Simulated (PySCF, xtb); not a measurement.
CH4GeO2, SMILES O=[CH][GeH2][OH].

GFN2-xTB run with xtb at its own geometry gives an orbital gap of 2.69 eV and a dipole moment of 1.00 D.

Geometry optimised at B3LYP-D3(BJ)/def2-SVP. This is a generated structure with no PubChem entry under its InChIKey; it may be hypothetical. The values are those of a single conformer.

### Question
What does r2SCAN/def2-TZVP in PySCF give? (An estimate is asked for; the answer gives what the named calculation found.)

### Answer
gap 3.27 eV (levels -5.94 and -2.66 eV), dipole 1.74 D.
